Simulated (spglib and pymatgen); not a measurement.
Space group P6₃/mmc (No. 194); a = 7.361 Å, b = 7.361 Å, c = 5.893 Å, α = 90.00°, β = 90.00°, γ = 120.00°

```json
[
 {"atom": "Tb", "site": "2d", "symmetry": "-6m2", "x": "0.6667", "y": "0.3333", "z": "0.2500"},
 {"atom": "Sm", "site": "6h", "symmetry": "mm2", "x": "0.1680", "y": "0.3361", "z": "0.2500"}
]
```

### Question
Do the factor-group analysis of the Γ-point phonons.

### Answer
Point group 6/mmm, 8 atoms in the primitive cell, 24 modes. Γ = A1g + A2g + 2B1g + E1g + 3E2g + 2A2u + B1u + B2u + 3E1u + E2u. Acoustic: A2u + E1u. IR active: A2u + 2E1u. Raman active: A1g + E1g + 3E2g. Silent: A2g + 2B1g + B1u + B2u + E2u. (Labels as in phonopy's character tables, standard setting.)

Coordinates from mp-1187379 of the Materials Project (computed, not measured). Worked out with spglib and pymatgen to 0.01 Å.
